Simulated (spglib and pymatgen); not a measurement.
```
Rb2TlVF6
1.0
    0.00000     4.62634     4.62634
    4.62634     0.00000     4.62634
    4.62634     4.62634     0.00000
Rb V Tl F
2 1 1 6
Cartesian
  2.31317   2.31317   2.31317
  6.93950   6.93950   6.93950
  0.00000   0.00000   0.00000
  4.62634   4.62634   4.62634
  4.62634   4.62634   1.96351
  4.62634   4.62634   7.28916
  1.96351   4.62634   4.62634
  7.28916   4.62634   4.62634
  4.62634   1.96351   4.62634
  4.62634   7.28916   4.62634
```

### Question
Compute the reciprocal basis b1, b2, b3 (a_i·b_j = 2π δ_ij).

### Answer
rows in 1/Å:
```
-0.6791   0.6791   0.6791
 0.6791  -0.6791   0.6791
 0.6791   0.6791  -0.6791
```

Zone volume 1.253 Å⁻³.

### Question
How many irreducible k-points remain of a Γ-centred 4×4×4 mesh, with time reversal?

### Answer
8 of 64.

### Question
Which high-symmetry points and path would a band plot use?

### Answer
One answer among several that fit: the path of Hinuma et al. (seekpath, lattice type cF2): Γ–X, X–U, K–Γ, Γ–L, L–W, W–X.

```json
[
 {"point": "Γ", "k1": "0.0000", "k2": "0.0000", "k3": "0.0000"},
 {"point": "X", "k1": "0.5000", "k2": "0.0000", "k3": "0.5000"},
 {"point": "U", "k1": "0.6250", "k2": "0.2500", "k3": "0.6250"},
 {"point": "K", "k1": "0.3750", "k2": "0.3750", "k3": "0.7500"},
 {"point": "L", "k1": "0.5000", "k2": "0.5000", "k3": "0.5000"},
 {"point": "W", "k1": "0.5000", "k2": "0.2500", "k3": "0.7500"}
]
```

The structure is the DFT-relaxed one (GGA, GGA+U or r2SCAN) of Materials Project entry mp-1113849. Analysis: spglib and pymatgen, 0.01 Å.
